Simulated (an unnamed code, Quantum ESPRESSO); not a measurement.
**PHC (I4mm): modes at Γ and the response to a field**

Aim: the zone-centre modes of PHC (I4mm).

Program: Quantum ESPRESSO 7.5. Level of theory: DFT LDA, scalar-relativistic, plane waves, PseudoDojo norm-conserving pseudopotentials. Results are calculated unless marked as measured.

Most raw output is cut from this account.

The structure was built from a prototype and need not be the compound's stable phase.

**1. Set-up**

The structure is orthorhombic, space group Imm2 (No. 44). Conventional cell: a = 5.021 Å, b = 5.895 Å, c = 5.226 Å, α = 90.00°, β = 90.00°, γ = 90.00°. Nearest to H lie 1 C at 1.31 Å. Nearest to C lie 1 H at 1.31 Å and 1 P at 1.40 Å. Nearest to P lie 1 C at 1.40 Å. Farther neighbours are not listed.

**2. A first look**

A cheap run with smearing and empty bands tells whether the crystal has a gap, which decides between fixed occupations and smearing later on.

probe.in reads:

```
&CONTROL
  calculation = 'scf'
  prefix      = 'x'
  outdir      = './tmp'
  pseudo_dir  = './pseudo'
  tprnfor     = .true.
  tstress     = .true.
  verbosity   = 'high'
/
&SYSTEM
  ibrav       = 0
  nat         = 3
  ntyp        = 3
  ecutwfc     = 74.0
  occupations = 'smearing'
  smearing    = 'gaussian'
  degauss     = 0.01
/
&ELECTRONS
  conv_thr         = 1.0d-07
  mixing_beta      = 0.7
  electron_maxstep = 100
/
ATOMIC_SPECIES
 H       1.0080  H.upf
 C      12.0110  C.upf
 P      30.9738  P.upf
CELL_PARAMETERS angstrom
    -2.510350000    2.947390000    2.612750000
     2.510350000   -2.947390000    2.612750000
     2.510350000    2.947390000   -2.612750000
ATOMIC_POSITIONS crystal
 H      0.248135000   0.248135000   0.000000000
 C      0.996517000   0.996517000   0.000000000
 P      0.727648000   0.727648000   0.000000000
K_POINTS automatic
 6 6 6 0 0 0
```

Run with:

```
$ OMP_NUM_THREADS=1 mpirun -n 4 pw.x -nk 4 -in probe.in > probe.out
```

Read from the output:

```
volume per atom   : 25.78 Å³
pressure          : 6.000 GPa
gap on the k-mesh : 4.353 eV
```

A gap of 4.4 eV opens on this mesh, so the crystal is taken as an insulator; the start stands at 6.0 GPa.

**3. Relaxing the cell and atoms**

The harmonic expansion starts where the forces on the atoms vanish, and stress shifts the frequencies, so cell and atoms are relaxed with tight thresholds.

relax.in reads:

```
&CONTROL
  calculation   = 'vc-relax'
  prefix        = 'x'
  outdir        = './tmp'
  pseudo_dir    = './pseudo'
  tprnfor       = .true.
  tstress       = .true.
  forc_conv_thr = 2.0d-05
  etot_conv_thr = 1.0d-07
  nstep         = 40
/
&SYSTEM
  ibrav       = 0
  nat         = 3
  ntyp        = 3
  ecutwfc     = 74.0
  occupations = 'fixed'
  nbnd        = 7
/
&ELECTRONS
  conv_thr         = 1.0d-11
  mixing_beta      = 0.7
  electron_maxstep = 100
/
&IONS
/
&CELL
  press_conv_thr = 0.2
/
ATOMIC_SPECIES
 H       1.0080  H.upf
 C      12.0110  C.upf
 P      30.9738  P.upf
CELL_PARAMETERS angstrom
    -2.510350000    2.947390000    2.612750000
     2.510350000   -2.947390000    2.612750000
     2.510350000    2.947390000   -2.612750000
ATOMIC_POSITIONS crystal
 H      0.248135000   0.248135000   0.000000000
 C      0.996517000   0.996517000   0.000000000
 P      0.727648000   0.727648000   0.000000000
K_POINTS automatic
 6 6 6 0 0 0
```

Run with:

```
$ OMP_NUM_THREADS=1 mpirun -n 4 pw.x -nk 4 -in relax.in > relax.out
```

Hardware: 4 MPI ranks.

The run stopped without converging: the relaxation ran out of steps.

**4. Relaxation**

The search is taken up again from its last cell, with wider thresholds.

relax.in reads:

```
&CONTROL
  calculation   = 'vc-relax'
  prefix        = 'x'
  outdir        = './tmp'
  pseudo_dir    = './pseudo'
  tprnfor       = .true.
  tstress       = .true.
  forc_conv_thr = 1.0d-04
  etot_conv_thr = 1.0d-06
  nstep         = 40
/
&SYSTEM
  ibrav       = 0
  nat         = 3
  ntyp        = 3
  ecutwfc     = 74.0
  occupations = 'fixed'
  nbnd        = 7
/
&ELECTRONS
  conv_thr         = 1.0d-11
  mixing_beta      = 0.7
  electron_maxstep = 100
/
&IONS
/
&CELL
  press_conv_thr = 0.5
/
ATOMIC_SPECIES
 H       1.0080  H.upf
 C      12.0110  C.upf
 P      30.9738  P.upf
CELL_PARAMETERS angstrom
    -1.981790929    1.981790929    2.489036766
     1.981790929   -1.981790929    2.489036766
     1.981790929    1.981790929   -2.489036766
ATOMIC_POSITIONS crystal
 H      0.241323570   0.241323570   0.000000000
 C      1.022150382   1.022150382   0.000000000
 P      0.708826048   0.708826048   0.000000000
K_POINTS automatic
 6 6 6 0 0 0
```

The steps of the relaxation:

```tsv
step	energy less that of the first step (eV)	largest force (eV/Å)	pressure (GPa)	volume (Å³)
1	0.0000	0.0124	-0.12	39.10
2	0.0000	0.0068	-0.15	39.08
3	-0.0001	0.0043	-0.15	39.04
4	-0.0001	0.0066	-0.14	38.97
5	-0.0002	0.0056	-0.12	38.88
6	-0.0003	0.0081	-0.10	38.74
7	-0.0004	0.0089	-0.06	38.52
8	-0.0005	0.0114	0.00	38.19
9	-0.0005	0.0100	0.00	38.15
10	-0.0005	0.0068	0.00	38.11
11	-0.0006	0.0035	0.00	38.07
12	-0.0006	0.0006	0.00	38.06
13	0.0005	0.0005	-0.04	38.06
```

```tsv
conventional cell, symmetrised	before	after	change
a (Å)	3.964	3.922	-1.1 %
b (Å)	3.964	3.922	-1.1 %
c (Å)	4.978	4.949	-0.6 %
volume (Å³/atom)	13.03	12.69	-2.7 %
```

The atoms that moved most (Å, as changes of fractional coordinates times the final cell):

```tsv
atom	dx	dy	dz	length
P3	0.000	0.000	-0.011	0.011
H1	0.000	0.000	0.009	0.009
```

The relaxed structure:

```
H C P
1.0
    -1.96093    1.96093    2.47428
     1.96093   -1.96093    2.47428
     1.96093    1.96093   -2.47428
H C P
1 1 1
Direct
  0.24312 0.24312 0.00000
  0.02250 0.02250 0.00000
  0.70669 0.70669 0.00000
```

The last row of the table of steps is pw.x's closing run on a basis chosen anew for the final cell, so its energy can jump.

This step gave:

```
volume per atom   : 12.69 Å³
pressure          : -0.036 GPa
gap on the k-mesh : 0.5090 eV
```

The volume changes by -2.7 % from the cell with which this run began.

**5. Self-consistent run for the response**

Perturbation theory inherits every error of the wavefunctions, so the threshold is set near the limit of the arithmetic. With a gap, occupations are fixed, which also allows the response to an electric field.

scf.in reads:

```
&CONTROL
  calculation = 'scf'
  prefix      = 'x'
  outdir      = './tmp'
  pseudo_dir  = './pseudo'
  tprnfor     = .true.
  tstress     = .true.
/
&SYSTEM
  ibrav       = 0
  nat         = 3
  ntyp        = 3
  ecutwfc     = 74.0
  occupations = 'fixed'
  nbnd        = 7
/
&ELECTRONS
  conv_thr         = 1.0d-12
  mixing_beta      = 0.7
  electron_maxstep = 100
/
ATOMIC_SPECIES
 H       1.0080  H.upf
 C      12.0110  C.upf
 P      30.9738  P.upf
CELL_PARAMETERS angstrom
    -1.960929884    1.960929884    2.474280449
     1.960929884   -1.960929884    2.474280449
     1.960929884    1.960929884   -2.474280449
ATOMIC_POSITIONS crystal
 H      0.243117018   0.243117018   0.000000000
 C      1.022496622   1.022496622   0.000000000
 P      0.706686360   0.706686360   0.000000000
K_POINTS automatic
 8 8 8 0 0 0
```

Run with:

```
$ OMP_NUM_THREADS=1 mpirun -n 4 pw.x -nk 4 -in scf.in > scf.out
```

Hardware: 4 MPI ranks.

This step gave:

```yaml
pressure: -0.009000 GPa
gap_on_the_k_mesh: 0.5108 eV
```

The cell stands at -0.0090 GPa, close enough for phonons.

**6. Zone-centre response**

At q = 0 one unit cell holds all displacements; symmetry groups them into irreducible representations that are solved one by one. The response to a field gives ε∞ and the Born charges, which polar modes need.

ph.in reads:

```
phonons
&INPUTPH
  prefix = 'x'
  outdir = './tmp'
  fildyn = 'g.dyn'
  tr2_ph = 1.0d-18
  epsil  = .true.
/
0.000000000000 0.000000000000 0.000000000000
```

Run with:

```
$ OMP_NUM_THREADS=1 mpirun -n 4 ph.x -nk 4 -in ph.in > ph.out
```

Numbers from this step:

- miss of the charge sum rule: 0.07907 e
- largest acoustic frequency at the zone centre before the sum rule: -1.14 cm⁻¹
- highest optical zone-centre mode (no LO-TO term): 3086 cm⁻¹
- lowest optical zone-centre mode: 194.4 cm⁻¹
- mean high-frequency dielectric constant: 13.38
- largest Born charge in size (third of the trace): 1.957 e

Born charge (rows field, columns displacement), before the sum rule (e), principal values of the symmetric part by kind of site:

```tsv
atom	atoms with these values	low	middle	high	mean
H1	1	0.44	0.44	0.70	0.53
C2	1	-3.61	-1.13	-1.13	-1.96
P3	1	0.70	0.70	2.84	1.41
```

In full for C2:

```
-1.13  0.00  0.00
 0.00 -1.13  0.00
 0.00  0.00 -3.61
```

High-frequency dielectric tensor:

```
 7.36  0.00  0.00
 0.00  7.36  0.00
 0.00  0.00 25.41
```

The acoustic modes at Γ come out as far as 1.1 cm⁻¹ from zero, where they should vanish, a small numerical error; the Born charges miss their sum rule by 0.079 e, too much: mesh or cutoff is short for the field response.

**7. Zone-centre analysis**

A rigid shift of the crystal must cost nothing, but grids and finite bases break this; the acoustic sum rule is imposed before the matrix is diagonalised again. With Born charges the intensities follow, and the static dielectric tensor.

dynmat.in reads:

```
&INPUT
  fildyn = 'g.dyn'
  asr    = 'crystal'
  fileig = 'dynmat.eig'
  lperm  = .true.
/
```

Run with:

```
$ dynmat.x -in dynmat.in > dynmat.out
```

Hardware: 1 thread.

This step gave:

| Item | Value |
| --- | --- |
| mean static dielectric constant | 16.09 |

Unit eigenvectors of the mass-weighted matrix after the sum rule; no LO-TO term. Modes at Γ, with each element's share of the kinetic energy:

```tsv
mode	frequency (cm⁻¹)	symmetry	H %	C %	P %
1	0.0	acoustic	2	27	70
2	0.0	acoustic	2	27	70
3	0.0	acoustic	2	27	70
4	194.4	E	1	69	29
5	194.4	E	1	69	29
6	623.9	E	96	3	0
7	623.9	E	96	3	0
8	1145.4	A1	8	63	30
9	3085.5	A1	90	10	0
```

Displacements in mode 5 (194.4 cm⁻¹), the largest set to 1:
```
H1  -0.15  0.49  0.00
C2  -0.31  1.00  0.00
P3   0.13 -0.40  0.00
```

Displacements in mode 9 (3085.5 cm⁻¹), the largest set to 1:
```
H1   0.00  0.00  1.00
C2   0.00  0.00 -0.10
P3   0.00  0.00  0.01
```

Degenerate modes summed, no LO-TO term. Infrared lines, with heights relative to the strongest:

```tsv
position (cm⁻¹)	lines merged	label	IR intensity, relative
194	2	E	16
624	2	E	44
1145	1	A1	77
3086	1	A1	100
```

Static dielectric tensor (ions relaxed, fixed cell):

```
10.97  0.00  0.00
 0.00 10.97  0.00
 0.00  0.00 26.34
```

The rule moves no optical mode by more than 0.1 cm⁻¹.

**8. Sum rules set otherwise (asr simple)**

The rule can be imposed in more than one way; the choices should agree where the raw error is small.

dynmat.in reads:

```
&INPUT
  fildyn = 'g.dyn'
  asr    = 'simple'
  fileig = 'dynmat.eig'
  lperm  = .true.
/
```

Run with:

```
$ dynmat.x -in dynmat.in > dynmat.out
```

Zone-centre frequencies as printed; negative means imaginary. Modes:

```tsv
mode	frequency (cm⁻¹)
1	0
2	0
3	0
4	194.4
5	194.4
6	623.9
7	623.9
8	1145
9	3086
```

Against the first rule no mode moves by more than 0.1 cm⁻¹.

**9. Sum rules set otherwise: a sum rule for molecules or wires on a crystal**

This rule also removes rotations, which suits molecules and not a crystal; it is tried to see the harm.

dynmat.in reads:

```
&INPUT
  fildyn = 'g.dyn'
  asr    = 'zero-dim'
  fileig = 'dynmat.eig'
  lperm  = .true.
/
```

Run with:

```
$ dynmat.x -in dynmat.in > dynmat.out
```

Hardware: 1 thread.

The program raised no error, yet the settings are not those of a careful run.

The fault: a sum rule for molecules or wires on a crystal; 2 optical modes are projected out to zero frequency, as if they were rotations, and the static dielectric tensor is spoilt.

For a crystal the rule has to be 'simple' or 'crystal'.

Zone-centre frequencies as printed; negative means imaginary. Modes:

```tsv
mode	frequency (cm⁻¹)
1	0
2	0
3	0
4	0
5	0
6	299.2
7	299.2
8	1145
9	3086
```

**10. Modes along a direction of q (1 0 0)**

A longitudinal polar mode sets up a macroscopic field that stiffens it; the term hangs on the direction from which q goes to zero.

dynmat.in reads:

```
&INPUT
  fildyn = 'g.dyn'
  asr    = 'crystal'
  fileig = 'dynmat.eig'
  q(1)   = 1.0
  q(2)   = 0.0
  q(3)   = 0.0
/
```

Run with:

```
$ dynmat.x -in dynmat.in > dynmat.out
```

This step gave:

| Item | Value |
| --- | --- |
| highest mode moved by the LO-TO term | 656.5 cm⁻¹ |

Zone-centre frequencies as printed; negative means imaginary. Modes:

```tsv
mode	frequency (cm⁻¹)
1	0
2	0
3	0
4	194.4
5	225.5
6	623.9
7	656.5
8	1145
9	3086
```

The field moves 2 modes; the highest of them now lies at 656 cm⁻¹, where the highest that moved away lay at 624.

**11. Modes along a direction of q (0 0 1)**

dynmat.in reads:

```
&INPUT
  fildyn = 'g.dyn'
  asr    = 'crystal'
  fileig = 'dynmat.eig'
  q(1)   = 0.0
  q(2)   = 0.0
  q(3)   = 1.0
/
```

Run with:

```
$ dynmat.x -in dynmat.in > dynmat.out
```

Hardware: 1 thread.

This step gave:

```
highest mode moved by the LO-TO term : 3094 cm⁻¹
```

Zone-centre frequencies as printed; negative means imaginary. Modes:

```tsv
mode	frequency (cm⁻¹)
1	0
2	0
3	0
4	194.4
5	194.4
6	623.9
7	623.9
8	1163
9	3094
```

The field moves 2 modes; the highest of them now lies at 3094 cm⁻¹, where the highest that moved away lay at 3086.

**12. Modes along a direction of q (1 1 1)**

dynmat.in reads:

```
&INPUT
  fildyn = 'g.dyn'
  asr    = 'crystal'
  fileig = 'dynmat.eig'
  q(1)   = 1.0
  q(2)   = 1.0
  q(3)   = 1.0
/
```

Run with:

```
$ dynmat.x -in dynmat.in > dynmat.out
```

This step gave:

```
highest mode moved by the LO-TO term : 3091 cm⁻¹
```

Zone-centre frequencies as printed; negative means imaginary. Modes:

```tsv
mode	frequency (cm⁻¹)
1	0
2	0
3	0
4	194.4
5	206.9
6	623.9
7	635.4
8	1157
9	3091
```

The field moves 4 modes; the highest of them now lies at 3091 cm⁻¹, where the highest that moved away lay at 3086.

**13. A second program**

A second program on the same cell, potentials, cutoff and meshes tests the implementation of the phonon response, not its convergence. Its field response is summed in its own way. Its k mesh is centred on Γ.

This step: DFT LDA, scalar-relativistic, plane waves, PseudoDojo norm-conserving pseudopotentials (unnamed code).

input.yaml reads:

```yaml
crystal:
  lattice:
    - [-1.960929884, 1.960929884, 2.474280449]
    - [1.960929884, -1.960929884, 2.474280449]
    - [1.960929884, 1.960929884, -2.474280449]
  atoms:
    - { symbol: H, position: [0.2431170177, 0.2431170177, 0.0] }
    - { symbol: C, position: [1.022496622, 1.022496622, 0.0] }
    - { symbol: P, position: [0.7066863604, 0.7066863604, 0.0] }
kpoints:
  mp_grid: { grid: [8, 8, 8] }
hamiltonian:
  xc: lda
  pseudopotentials: { kind: nc, accuracy: standard }
scf:
  occupations: { method: fixed }
output:
  eigenvalues: true
basis:
  ecutwfc: 1006.821
phonons:
  method: dfpt
  dielectric: true
  rigid_motions: translations
  raman: true
```

Run with:

```
$ dft run input.yaml --threads 4 --pin off --max-ram 8192MiB --backend cpu --events-out ev --progress --plain --runs-dir out
```

Elapsed: 1.7 min, on 4 threads; peak memory 1.2 GiB; 6.6 min of CPU time.

Numbers from this step:

- sum-rule residual before enforcement: 3.75e-5 eV/Å²
- miss of the charge sum rule: 5.82e-4 e
- estimated error of the dielectric tensor: 0.1006
- estimated error of the Born charges: 0.03176 e
- mean high-frequency dielectric constant: 11.92
- largest Born charge in size (third of the trace): 1.842 e
- mean static dielectric constant: 14.59
- highest mode moved by the LO-TO term: 3095 cm⁻¹

Transverse modes. Lines of the infrared spectrum (strongest = 100):

```tsv
position (cm⁻¹)	label	IR intensity ((D/Å)²/amu), degenerate modes summed, relative
194	E	18
624	E	52
1145	A1	72
3086	A1	100
```

Activity x (w_L - w)^4 (n + 1)/w, 532 nm, 300 K. Lines of the Raman spectrum (strongest = 100):

```tsv
position (cm⁻¹)	label	Stokes intensity, strongest 100
194	E	21
624	E	3.8
1145	A1	100
3086	A1	1.2
```

The log warns that the force constants on this k mesh are to be taken as unconverged.

**14. The two compared: QE PseudoDojo and the unnamed code, PseudoDojo**

Worked out from the results:

| Item | Value |
| --- | --- |
| root-mean-square difference | 0.02 cm⁻¹ |
| largest difference | 0.03 cm⁻¹ |

Frequencies side by side, by row:

```tsv
q (reciprocal lattice)	mode	QE PseudoDojo (cm⁻¹)	unnamed code, PseudoDojo (cm⁻¹)
0 0 0	1	0	0
0 0 0	2	0	0
0 0 0	3	0	0
0 0 0	4	194.4	194.4
0 0 0	5	194.4	194.4
0 0 0	6	623.9	624
0 0 0	7	623.9	624
0 0 0	8	1145	1145
0 0 0	9	3086	3086
```

The two runs side by side. Further quantities:

```tsv
quantity	QE PseudoDojo	unnamed code, PseudoDojo
mean ε∞	13.38	11.92
largest Born charge in size (e; the first before, the second after the charge sum rule)	1.957	1.842
summed IR intensity ((D/Å)²/amu)	57.19	50.42
```

At the zone centre the largest difference (acoustic modes at Γ apart) is 9.7e-4 % of the highest mode; ε∞ differs by 12 %.

**15. Results**

| Property | Result |
| --- | --- |
| space group after relaxation | I4mm |
| volume per atom | 12.7 Å³ |
| gap on the k-mesh | 0.511 eV |
| highest optical zone-centre mode (no LO-TO term) | 3086 cm⁻¹ |
| lowest optical zone-centre mode | 194.4 cm⁻¹ |
| highest mode moved by the LO-TO term (probably not converged in the k mesh) | 3094 cm⁻¹ |
| mean high-frequency dielectric constant (probably not converged in the k mesh) | 13.4 |
| largest Born charge in size (third of the trace) (probably not converged in the k mesh) | 1.96 e |
| mean static dielectric constant (probably not converged in the k mesh) | 16.1 |
| imaginary optical modes at the zone centre (no q mesh in this session) | none |
| largest difference from the unnamed code, PseudoDojo | 0.03 cm⁻¹ |

What this shows: At the LDA level the optical modes of PHC (I4mm) at the zone centre (no LO-TO term) run from 194 to 3086 cm⁻¹. Along the directions run, the highest mode that the macroscopic field moves lies at 3094 cm⁻¹. Lattice motion raises the mean dielectric constant from 13.38 to 16.09. The Born charges miss their sum rule by 0.079 e, a sign that the k mesh or the cutoff is short for the field response. The Raman intensities rest on static tensors of the transverse modes; green light lies near or above this gap, where resonance changes them. ε∞, the Born charges and what follows from them are probably not converged in the k mesh. Of the 6 optical modes, 6 are both infrared and Raman active. QE PseudoDojo and the unnamed code, PseudoDojo agree to 0.03 cm⁻¹ (9.7e-4 % of the highest mode compared) on all solved modes but the acoustic ones at Γ, without the LO-TO term. The mean ε∞ is 13.38 against 11.92: the first is summed on the ground state's k mesh, while the unnamed code refines the mesh of its field response. These are harmonic frequencies at zero temperature: anharmonic shifts and linewidths and thermal expansion are left out. The relaxation ran at 74 Ry, under the 82 Ry recommended for these files; the stress of so short a basis can leave the cell about one per cent too small. The unnamed code warns that the cutoff lies 10 % under the one recommended for these files; agreement at one cutoff is not convergence. The unnamed code's log warns that force constants on this k mesh are to be taken as unconverged, an error that the frequencies of both programs share. The structure is a hypothetical one, built on a prototype.

[Host names and launcher messages were left out of these logs when they were recorded.]

[Logs are printed without paths, hosts, clocks, repeated set-up lines and the standing remarks that a program may print on its own settings, such as how far it seeks lower states.]

[Hosts, paths, dates, database ids (printed as entryN), source tags and the programs' standing remarks are cut or masked in the printed files.]
